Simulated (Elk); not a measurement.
## Cr3CdN: magneto-optical Kerr spectrum

Wanted: σ_xx, σ_xy and the Kerr angle of Cr3CdN with spin–orbit coupling.

Program: Elk 11.2.3 (patched build). Level of theory: PBE; all-electron APW+lo, Dirac cores, scalar-relativistic bands with second-variational spin-orbit coupling. Results are calculated unless marked as measured.

This is a report of a sequence of runs, with most program output left out.

## Step 1: Starting point

It takes space group Pm-3m (No. 221, cubic). Conventional cell: a = 4.024 Å, b = 4.024 Å, c = 4.024 Å, α = 90.00°, β = 90.00°, γ = 90.00°. Nearest to Cd lie 12 Cr at 2.85 Å. Nearest to Cr lie 2 N at 2.01 Å. Nearest to N lie 6 Cr at 2.01 Å. invented: CdCo3N (Pm-3m) with Cr for Co. Farther neighbours and most contacts between anions are not listed.

The cell is a made-up one and need not be a known phase.

## Step 2: Ground state with spin–orbit coupling

In a ferromagnet the Kerr effect comes from exchange splitting and spin–orbit coupling together. The parallel order is imposed here; no other order was tried.

In this input [001] lies along z, the axis of the moments and of the light.

Moments are seeded by fields in the spheres (the last three columns under atoms), set against the wanted direction and reduced each loop.

File elk.in:

```
tasks
  0
  15

xctype
  20

rgkmax
  7.0

nempty
  14

swidth
  0.002

reducebf
  0.5

epsengy
  1e-05

maxscl
  100

lmaxi
  3

vkloff
  0.500000 0.500000 0.500000

spinpol
  .true.

spinorb
  .true.

cmagz
  .true.

sppath
  './'

avec
  7.60490799128 0.00000000000 0.00000000000
  0.00000000000 7.60490799128 0.00000000000
  0.00000000000 0.00000000000 7.60490799128

atoms
  3
  'Cd.in'
  1
  0.0000000000 0.0000000000 0.0000000000   0.000000 0.000000 0.000000
  'Cr.in'
  3
  0.0000000000 0.5000000000 0.5000000000   0.000000 0.000000 -0.075000
  0.5000000000 0.0000000000 0.5000000000   0.000000 0.000000 -0.075000
  0.5000000000 0.5000000000 0.0000000000   0.000000 0.000000 -0.075000
  'N.in'
  1
  0.5000000000 0.5000000000 0.5000000000   0.000000 0.000000 0.000000

ngridk
  6 6 6
```

Run with:

```bash
OMP_NUM_THREADS=4 elk
```

Elapsed: 10 min, on 4 threads of AMD EPYC 7R32 (Zen 2), shared host; peak memory 0.54 GiB.

Spin moment in the muffin-tin sphere by atom:

```
atom  spin moment in the muffin-tin sphere (μB)
 Cd1                                      -0.04
 Cr2                                       2.05
 Cr3                                       2.05
 Cr4                                       2.05
  N5                                      -0.13
```

Read from the output:

- density of states at the Fermi level: 3.684 states/eV/cell
- moment between the spheres: 0.5851 μB
- magnetization: 6.579 μB
- final state: ferromagnetic

After 38 cycles the largest moment stands at 2.05 μB.

Orbital moment <L> in the sphere by atom:

```
atom  x (μB)  y (μB)   z (μB)    size
 Cd1  0.0000  0.0000   0.0043  0.0043
 Cr2  0.0000  0.0000  -0.0012  0.0012
 Cr3  0.0000  0.0000  -0.0012  0.0012
 Cr4  0.0000  0.0000  -0.0189  0.0189
  N5  0.0000  0.0000   0.0000  0.0000
```

## Step 3: States and momentum matrix elements on a finer mesh

Optical spectra need more k points than the density, so the states are solved once on a finer mesh in the saved potential.

elk.in, as its differences from that of step 2:

```diff
@@ -1,4 +1,4 @@
 tasks
-  0
-  15
+  1
+  120
 
@@ -23,3 +23,3 @@
 maxscl
-  100
+  1
 
@@ -55,5 +55,5 @@
   3
-  0.0000000000 0.5000000000 0.5000000000   0.000000 0.000000 -0.075000
-  0.5000000000 0.0000000000 0.5000000000   0.000000 0.000000 -0.075000
-  0.5000000000 0.5000000000 0.0000000000   0.000000 0.000000 -0.075000
+  0.0000000000 0.5000000000 0.5000000000   0.000000 0.000000 -0.000075
+  0.5000000000 0.0000000000 0.5000000000   0.000000 0.000000 -0.000075
+  0.5000000000 0.5000000000 0.0000000000   0.000000 0.000000 -0.000075
   'N.in'
@@ -63,2 +63,2 @@
 ngridk
-  6 6 6
+  10 10 10
```

Run with:

```bash
OMP_NUM_THREADS=4 elk
```

Elapsed: 2.2 min, on 4 threads; peak memory 0.91 GiB; 8.7 min of CPU time.

This step gave:

```yaml
magnetization: 6.504 μB
largest_moment: 2.033 μB
```

## Step 4: Optics with a broadening of 0.30 eV

The broadening stands for the lifetime of the excited states; it lowers and widens the peaks.

elk.in, as its differences from that of step 3:

```diff
@@ -1,4 +1,4 @@
 tasks
-  1
-  120
+  121
+  122
 
@@ -14,3 +14,3 @@
 swidth
-  0.002
+  0.011
 
@@ -23,3 +23,3 @@
 maxscl
-  1
+  100
 
@@ -39,2 +39,5 @@
   .true.
+
+intraband
+  .false.
 
@@ -64 +67,10 @@
   10 10 10
+
+wplot
+  240 100 0
+  0.00000 0.30000
+
+optcomp
+  1 1
+  1 2
+  3 3
```

Run with:

```bash
OMP_NUM_THREADS=4 elk
```

Wall time 2.1 min (4 threads); peak memory 0.07 GiB; 8.3 min of CPU time.

Intraband term left out, so in a metal the low energies lack the Drude part. Polar Kerr angle against photon energy; values in degrees:

```
photon energy (eV)  rotation  ellipticity
              0.00         0            0
              0.25     0.129      -0.0101
              0.50     0.114       0.0231
              0.75    0.0897       0.0329
              1.00    0.0617       0.0151
              1.25    0.0692      -0.0177
              1.50    0.0855      -0.0229
              1.75    0.0943      -0.0416
              2.00     0.150      -0.0393
              2.25     0.135       0.0214
              2.50    0.0966      -0.0179
              2.75     0.135      -0.0703
              3.00     0.237      -0.0954
              3.25     0.380      0.00264
              3.50     0.398        0.259
              3.75     0.132        0.396
              4.00   -0.0341        0.268
              4.25   -0.0542        0.162
              4.50   -0.0428       0.0767
              4.75    0.0250       0.0584
              5.00    0.0295       0.0756
              5.25    0.0540       0.0772
              5.50    0.0319        0.119
              5.75   -0.0121       0.0837
              6.00    0.0124       0.0615
              6.25   0.00571       0.0624
              6.50    0.0106       0.0508
              6.75    0.0152       0.0457
              7.00    0.0210       0.0187
              7.25    0.0771       0.0271
              7.50    0.0902       0.0699
              7.75    0.0780        0.127
              8.00    0.0395        0.166
```

Intraband term left out, so in a metal the low energies lack the Drude part. Optical conductivity against photon energy:

```
photon energy (eV)  Re sigma xx (S/cm)  Im sigma xx (S/cm)  Re sigma xy (S/cm)  Im sigma xy (S/cm)  Re sigma zz (S/cm)  Im sigma zz (S/cm)
               0.0                1912                   0               -44.2                   0                1944                   0
               0.5                2725               -1629               -44.0               -7.46                2734               -1616
               1.0                4605               -1864               -30.5               -14.2                4606               -1855
               1.5                5146                -441               -37.6               -14.9                5147                -435
               2.0                4871               -88.8               -50.0               -25.6                4874               -80.5
               2.5                4533               -25.5               -24.3               -15.1                4533               -21.9
               3.0                4930                -134               -73.2               -24.4                4930                -131
               3.5                5035                 178               -27.3                -134                5039                 184
               4.0                4999                 306                58.7               -42.0                4999                 307
               4.5                5217                -151                21.9               -8.68                5216                -152
               5.0                6689                 544                14.0               -26.5                6689                 544
               5.5                6174                2511                36.5               -21.0                6174                2518
               6.0                4989                2991                16.1               -3.91                4987                2991
               6.5                4076                2645                9.70               -2.07                4073                2646
               7.0                4038                2211                2.69               -3.96                4036                2211
               7.5                4081                2345                10.2               -16.5                4080                2345
               8.0                3758                2376                24.4               -7.25                3757                2375
```

## Step 5: Optics with a broadening of 0.11 eV

elk.in, as its differences from that of step 4:

```diff
@@ -14,3 +14,3 @@
 swidth
-  0.011
+  0.004
```

Run with:

```bash
OMP_NUM_THREADS=4 elk
```

Elapsed: 2.1 min, on 4 threads; peak memory 0.07 GiB.

Intraband term left out, so in a metal the low energies lack the Drude part. Polar Kerr angle against photon energy; values in degrees:

```
photon energy (eV)  rotation  ellipticity
              0.00         0            0
              0.25     0.160       0.0965
              0.50     0.122       0.0629
              0.75    0.0828       0.0824
              1.00   -7.7e-4       0.0493
              1.25    0.0390      -0.0486
              1.50    0.0949       2.1e-4
              1.75    0.0296      -0.0326
              2.00     0.258       -0.133
              2.25     0.150        0.169
              2.50    0.0238      -0.0382
              2.75     0.124       -0.102
              3.00     0.248       -0.266
              3.25     0.527       -0.130
              3.50     0.811        0.400
              3.75   -0.0326        0.753
              4.00    -0.191        0.297
              4.25   -0.0727       0.0995
              4.50    -0.173      -0.0641
              4.75    0.0870      0.00276
              5.00   -0.0341        0.129
              5.25     0.144       0.0328
              5.50     0.106        0.222
              5.75    -0.109       0.0460
              6.00    0.0519       0.0128
              6.25   -0.0959       0.0529
              6.50   -0.0371       0.0699
              6.75    0.0388       0.0767
              7.00   -0.0476      -0.0178
              7.25     0.176       0.0110
              7.50    0.0605      -9.3e-4
              7.75     0.101        0.207
              8.00     0.113        0.177
```

## Step 6: The strongest peak

The largest local extreme of the rotation above 1.5 eV, for majority spin along +z:

```
broadening (eV)  energy (eV)  rotation (°)  ellipticity (°)  rotation at 1.96 eV (°)
           0.30         3.40         0.424            0.144                    0.141
           0.11         3.50         0.812            0.413                    0.198
```

## Step 7: Summary of results

- net spin moment: 6.58 μB a cell
- strongest peak above 1.5 eV: 0.42° at 3.4 eV
- rotation at 1.96 eV: 0.14°

What this shows: Above 1.5 eV the rotation peaks at 3.40 eV, with 0.42° for majority spin along +z at a broadening of 0.30 eV. The run's majority spin points along +z; the magnetisation points the other way, and the angle changes sign with it. The intraband (Drude) term is left out, which matters in a metal: most under about 1.5 eV, and higher wherever the diagonal response is small. These are independent-particle spectra on a 10×10×10 mesh, not shown converged. With a GGA and lmaxo under 10 this build's totals carry angular errors that reach some ten meV an atom in oxides, so smaller differences are in doubt.

[Logs and program files are shortened in this print: banners, set-up blocks, solver, clock and traceback lines can be left out without a mark of their own.]

[Logs are printed without paths, hosts, clocks, repeated set-up lines and the standing remarks that a program may print on its own settings, such as how far it seeks lower states.]

[Hosts, paths, dates, database ids (printed as entryN), source tags and the programs' standing remarks are cut or masked in the printed files.]

[Where a cell is said to come from a database of computed structures, the database is the Materials Project.]
